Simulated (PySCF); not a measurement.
SMILES C[CH](C)[AlH2] (B3LYP/def2-SVP optimised geometry):

```
13

Al     0.709    -1.230     0.000
H      2.302    -1.230     0.000
H     -0.064    -2.620    -0.076
C     -0.296     0.479     0.000
C      0.478     1.666     0.600
C     -1.719     0.373     0.579
H     -0.403     0.677    -1.091
H     -0.062     2.620     0.455
H      0.624     1.549     1.689
H      1.479     1.785     0.152
H     -2.302    -0.440     0.114
H     -2.288     1.310     0.433
H     -1.703     0.179     1.666
```

Method: B3LYP/def2-TZVP run with PySCF.

Q: What are the frontier orbital energies and the dipole moment?

A: HOMO-2 -9.21 eV, HOMO-1 -8.10 eV, HOMO -7.00 eV, LUMO -1.60 eV, LUMO+1 0.39 eV; dipole moment 0.66 D.

On the same geometry PBE/def2-TZVP run with PySCF 2.14.0 gives HOMO-2 -8.04 eV, HOMO-1 -6.99 eV, HOMO -5.99 eV, LUMO -2.15 eV, LUMO+1 -0.11 eV; dipole moment 0.72 D.

Meta-Löwdin charges at B3LYP/def2-TZVP: Al1 0.57, H2 -0.16, H3 -0.16, C4 -0.33, C5 -0.31, C6 -0.31, H7 0.10, H8 0.10, H9 0.09, H10 0.10, H11 0.10, H12 0.10, H13 0.09.
